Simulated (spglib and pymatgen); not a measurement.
**In$_{4}$Bi$_{3}$Pb in I4/mcm**

```cif
data_Bi12In16Pb4
_chemical_formula_sum 'In16 Bi12 Pb4'
_space_group_name_H-M_alt 'I4/mcm'
_space_group_IT_number 140
_space_group_name_Hall '-I 4 2c'
_cell_length_a 8.46126
_cell_length_b 8.46126
_cell_length_c 13.73864
_cell_angle_alpha 90.000
_cell_angle_beta 90.000
_cell_angle_gamma 90.000
loop_
_atom_site_label
_atom_site_type_symbol
_atom_site_symmetry_multiplicity
_atom_site_Wyckoff_symbol
_atom_site_fract_x
_atom_site_fract_y
_atom_site_fract_z
_atom_site_occupancy
In1 In 16 l 0.15110 0.34890 0.16552 1
Bi1 Bi 4 a 0.00000 0.00000 0.25000 1
Bi2 Bi 8 h 0.36216 0.13784 0.00000 1
Pb1 Pb 4 c 0.00000 0.00000 0.00000 1
```

Q: Decompose the zone-centre vibrations into irreducible representations and say which are IR or Raman active.

A: Point group 4/mmm, 16 atoms in the primitive cell, 48 modes. Γ = 3A1g + 3A2g + 2B1g + 3B2g + 5Eg + 2A1u + 5A2u + 3B1u + B2u + 8Eu. Acoustic: A2u + Eu. IR active: 4A2u + 7Eu. Raman active: 3A1g + 2B1g + 3B2g + 5Eg. Silent: 3A2g + 2A1u + 3B1u + B2u. (Labels as in phonopy's character tables, standard setting.)

Q: State what symmetry allows for the dielectric, piezoelectric and elastic tensors.

A: 
```
Quantity                                                                               Result
------------------------  -------------------------------------------------------------------
Point group                                                                             4/mmm
Centre of inversion                                                                       yes
Chiral (Sohncke) group                                                                     no
Spontaneous polarisation                                                            forbidden
Dielectric tensor                                       2 independent; non-zero ε11, ε22, ε33
Piezoelectric tensor                                                                 all zero
Elastic tensor            6 independent; non-zero C11, C12, C13, C22, C23, C33, C44, C55, C66
```

(Cartesian frame: a along x, b in the xy plane; Voigt indices.)

Coordinates from mp-1106139 of the Materials Project (computed, not measured). (spglib and pymatgen; tolerance 0.01 Å.)
